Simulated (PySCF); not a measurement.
H3ClOSi, SMILES Cl[SiH2]O, singlet, PBE0/def2-SVP optimised geometry.

```
6

O      0.98    -0.63     0.00
Si    -0.68    -0.63     0.00
Cl    -1.43     1.30     0.00
H      1.43    -0.25    -0.76
H     -1.23    -1.29    -1.21
H     -1.09    -1.30     1.25
```

Density from PBE0/def2-TZVP (PySCF) at that geometry.

Minimum of the electron density along straight lines between bonded atoms, close to the bond critical point (lines longer than 1.1 times the sum of covalent radii, or with two minima, are not listed):

```json
[
 {"bond": "O1–Si2", "length / Å": "1.652", "ρ at the minimum / e bohr⁻³": "0.138", "∇²ρ there / e bohr⁻⁵": "0.81", "position (fraction from the first atom)": "0.59"},
 {"bond": "Si2–Cl3", "length / Å": "2.070", "ρ at the minimum / e bohr⁻³": "?", "∇²ρ there / e bohr⁻⁵": "?", "position (fraction from the first atom)": "0.36"},
 {"bond": "O1–H4", "length / Å": "0.962", "ρ at the minimum / e bohr⁻³": "0.354", "∇²ρ there / e bohr⁻⁵": "?", "position (fraction from the first atom)": "0.81"},
 {"bond": "Si2–H5", "length / Å": "1.489", "ρ at the minimum / e bohr⁻³": "0.124", "∇²ρ there / e bohr⁻⁵": "0.13", "position (fraction from the first atom)": "0.49"},
 {"bond": "Si2–H6", "length / Å": "1.481", "ρ at the minimum / e bohr⁻³": "0.127", "∇²ρ there / e bohr⁻⁵": "0.13", "position (fraction from the first atom)": "0.49"}
]
```

Problem. Fill in the missing entries.

Solution. 
- Si2–Cl3, ρ at the minimum / e bohr⁻³: 0.096
- Si2–Cl3, ∇²ρ there / e bohr⁻⁵: 0.21
- O1–H4, ∇²ρ there / e bohr⁻⁵: -2.42
